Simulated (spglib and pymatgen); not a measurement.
Space group Pnma (No. 62); a = 11.786 Å, b = 4.171 Å, c = 11.339 Å, α = 90.00°, β = 90.00°, γ = 90.00°

```tsv
atom	site	symmetry	x	y	z
Ce	4c	.m.	0.0508	0.2500	0.3735
Ce	4c	.m.	0.2257	0.2500	0.7013
Ce	4c	.m.	0.3822	0.2500	0.4435
Co	4c	.m.	0.1300	0.2500	0.1305
Ge	4c	.m.	0.0202	0.7500	0.1882
Ge	4c	.m.	0.1988	0.7500	0.4983
```

Q: Expand the sites to the full conventional cell.

A: 24 atoms, in fractional coordinates:

```tsv
atom	x	y	z
Ce	0.0508	0.2500	0.3735
Ce	0.4492	0.7500	0.8735
Ce	0.5508	0.2500	0.1265
Ce	0.9492	0.7500	0.6265
Ce	0.2257	0.2500	0.7013
Ce	0.2743	0.7500	0.2013
Ce	0.7257	0.2500	0.7987
Ce	0.7743	0.7500	0.2987
Ce	0.1178	0.7500	0.9435
Ce	0.3822	0.2500	0.4435
Ce	0.6178	0.7500	0.5565
Ce	0.8822	0.2500	0.0565
Co	0.1300	0.2500	0.1305
Co	0.3700	0.7500	0.6305
Co	0.6300	0.2500	0.3695
Co	0.8700	0.7500	0.8695
Ge	0.0202	0.7500	0.1882
Ge	0.4798	0.2500	0.6882
Ge	0.5202	0.7500	0.3118
Ge	0.9798	0.2500	0.8118
Ge	0.1988	0.7500	0.4983
Ge	0.3012	0.2500	0.9983
Ge	0.6988	0.7500	0.0017
Ge	0.8012	0.2500	0.5017
```

Structure: Materials Project mp-1214556, relaxed with DFT. By spglib and pymatgen, symprec 0.01 Å.
